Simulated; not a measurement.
This concerns the energy of one form of Se over another. The value is E(A) − E(B), in meV per atom.

A: Se (simple cubic, Pm-3m), 1 atom in the cell; this is a structure built by hand that this text hasn't matched to a measured one; metallic (partly filled levels) with PBE, k-point mesh 12×12×12 on the run's own vectors.
```xyz
1
Lattice="2.7952 0.0000 0.0000 0.0000 2.7952 0.0000 0.0000 0.0000 2.7952" Properties=species:S:1:pos:R:3 pbc="T T T"
Se     0.0000     0.0000     0.0000
```

B: Se (P3₁21), 3 atoms in the cell, k-point mesh 12×12×8 on the run's own vectors.
```
Se
1.0
    4.06213     0.00000     0.00000
   -2.03107     3.51791     0.00000
    0.00000     0.00000     5.13100
Se
3
Direct
  0.24779   0.00000   0.83333
  0.00000   0.24779   0.16667
  0.75221   0.75221   0.50000
```

All numbers come from an electronic-structure code, plane waves with PAW, its PAW set soft_1, cutoff 420 eV, 500 eV for r2SCAN. The structures are at rest with PBE+D3(BJ); other levels are single points on them. Neutral cells; Fermi-Dirac smearing of at most 0.05 eV in the solids, energies taken to zero width. The lattices are those relaxed with PBE+D3(BJ), so at other levels the solids can be strained, which adds to the spread. A dispersion term (D3(BJ), or D4 for r2SCAN) was computed beside these levels and is taken off wherever the name lacks it. Static lattices, no vibrational contributions. No phonons were computed, so the higher form may be unstable once its symmetry is let go.

Q: Estimate the value that r2SCAN returns for this input.

A: 220 meV/atom for A less B, so Se (P3₁21) (B) lies lower.

Q: List the value at the remaining levels and say how far they part.

A: 
```json
[
 {"Functional": "PBE", "value (meV/atom)": "155", "less r2SCAN": "-65"},
 {"Functional": "PBE+D3(BJ)", "value (meV/atom)": "110", "less r2SCAN": "-110"}
]
```

The levels span 110 meV/atom, from PBE+D3(BJ) (110) to r2SCAN (220).
